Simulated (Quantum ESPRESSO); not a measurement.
K2LiSbF6, space group Fm-3m (No. 225):

```yaml
crystal:
  lattice:
    - [0.00000, 4.29946, 4.29946]
    - [4.29946, 0.00000, 4.29946]
    - [4.29946, 4.29946, 0.00000]
  atoms:
    - { symbol: K, position: [0.75000, 0.75000, 0.75000] }
    - { symbol: K, position: [0.25000, 0.25000, 0.25000] }
    - { symbol: Li, position: [0.50000, 0.50000, 0.50000] }
    - { symbol: Sb, position: [0.00000, 0.00000, 0.00000] }
    - { symbol: F, position: [0.74400, 0.25600, 0.25600] }
    - { symbol: F, position: [0.25600, 0.74400, 0.74400] }
    - { symbol: F, position: [0.25600, 0.74400, 0.25600] }
    - { symbol: F, position: [0.74400, 0.25600, 0.74400] }
    - { symbol: F, position: [0.25600, 0.25600, 0.74400] }
    - { symbol: F, position: [0.74400, 0.74400, 0.25600] }
```
Geometry: a computed entry of the Materials Project; it was not checked against measured cells. It is K2LiSbF6 in Fm-3m; whether this form has been observed was not checked. Stability against distortions was not tested.

```csv
site,Wyckoff letter,site symmetry
K,c,-43m
Li,b,m-3m
Sb,a,m-3m
F,e,4mm
```

Cores are frozen. Against all-electron runs on small test molecules, this scheme's |Vzz| missed by −6 to +4 % (−29 % in KF) on F.

Question: Where does symmetry force the field gradient to vanish or to be axial, and what does PBE PAW (JTH datasets; density from pw.x of a modified build of Quantum ESPRESSO, gradients reconstructed from it by a script) give?

Answer: 
| site | by symmetry | Vzz (a.u.) | η_Q |
|---|---|---|---|
| K | vanishes (cubic site) | 0 | – |
| Li | vanishes (cubic site) | 0 | – |
| Sb | vanishes (cubic site) | 0 | – |
| F | axial, η = 0 (an axis of order 3 or more) | 0.573 | 0.00 |
